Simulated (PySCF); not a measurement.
Gas-phase reaction: TaF₅ + F₂O → TaOF₃ + 4 F

Computed with PySCF (xtb for GFN2) and rigid-rotor harmonic-oscillator thermochemistry at 1 bar. † marks an energy on the PBE0/def2-TZVP geometry and frequencies; other levels use their own. CCSD(T) freezes the core. Open shells (unrestricted): F (multiplicity 2, electronic degeneracy 6); the rest are closed-shell singlets. GFN2 has no spin-polarisation term. Spin-orbit splitting is ignored; it lowers the true energy and changes the entropy of F. B3LYP is the form with VWN-RPA correlation. Ta: scalar-relativistic def2 core potential, no spin-orbit coupling. TaOF₃: computed as isolated molecules; such fragments, hydroxides, amides, oligomers or adducts are transient or little studied in the gas. CCSD(T) isn't extrapolated to the basis-set limit; its ΔH°(298 K) is 653.4 kJ in def2-SVP and 714.1 kJ in def2-TZVPP. The harmonic model lacks anharmonicity and excited electronic states, which grow with temperature; levels with a mode under 35 cm⁻¹ are left out. Soft modes under 120 cm⁻¹ make the harmonic entropy rough for TaF₅.

ΔH° and ΔS° at 298 K: B3LYP/def2-TZVP† 748 kJ, 372 J/K; CCSD(T)/def2-TZVPP† 714 kJ, 372 J/K; GFN2-xTB 1024 kJ, 375 J/K.

Q: With the heat capacities included, give log10 K (1 bar) at 600, 1000, 1200, 1600, 1800 K from B3LYP/def2-TZVP†, CCSD(T)/def2-TZVPP†, GFN2-xTB.

A: 
```json
[
 {"T (K)": "600", "B3LYP/def2-TZVP†": "-45.6", "CCSD(T)/def2-TZVPP†": "-42.6", "GFN2-xTB": "-69.4"},
 {"T (K)": "1000", "B3LYP/def2-TZVP†": "-19.3", "CCSD(T)/def2-TZVPP†": "-17.5", "GFN2-xTB": "-33.6"},
 {"T (K)": "1200", "B3LYP/def2-TZVP†": "-12.8", "CCSD(T)/def2-TZVPP†": "-11.3", "GFN2-xTB": "-24.7"},
 {"T (K)": "1600", "B3LYP/def2-TZVP†": "-4.5", "CCSD(T)/def2-TZVPP†": "-3.4", "GFN2-xTB": "-13.5"},
 {"T (K)": "1800", "B3LYP/def2-TZVP†": "-1.8", "CCSD(T)/def2-TZVPP†": "-0.8", "GFN2-xTB": "-9.7"}
]
```
